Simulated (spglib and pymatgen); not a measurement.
Simulated powder pattern, Fe Kα, λ = 1.93735 Å (kinematic, ideal powder, no thermal factors, no anomalous dispersion; the 14 strongest lines at most, above 1 %, up to 2θ = 90°):

| 2θ (°) | I/Imax (%) |
|---|---|
| 34.96 | 8.9 |
| 50.27 | 100 |
| 62.69 | 2.8 |
| 73.84 | 17 |
| 84.38 | 4.3 |

**Question.** Pick the candidate that matches the pattern.
A. HfS2, P-3m1 (No. 164), a = b = 3.6397 Å, c = 6.0556 Å, α = β = 90.00°, γ = 120.00°
B. HfRu, Pm-3m (No. 221), a = b = c = 3.2251 Å, α = β = γ = 90.00°
C. HfSi2, Cmcm (No. 63), a = 3.6468 Å, b = 14.5919 Å, c = 3.6486 Å, α = β = γ = 90.00°
D. HfN, Fm-3m (No. 225), a = b = c = 4.5117 Å, α = β = γ = 90.00°

**Answer.** B, HfRu, Pm-3m (No. 221), a = b = c = 3.2251 Å, α = β = γ = 90.00°

Other candidates: HfSi2, DFT-relaxed, Materials Project mp-1069; HfS2, DFT-relaxed, Materials Project mp-985829; HfN, DFT-relaxed, Materials Project mp-2828.

Structure: Materials Project mp-2802, relaxed with DFT. Analysis: spglib and pymatgen, 0.01 Å.
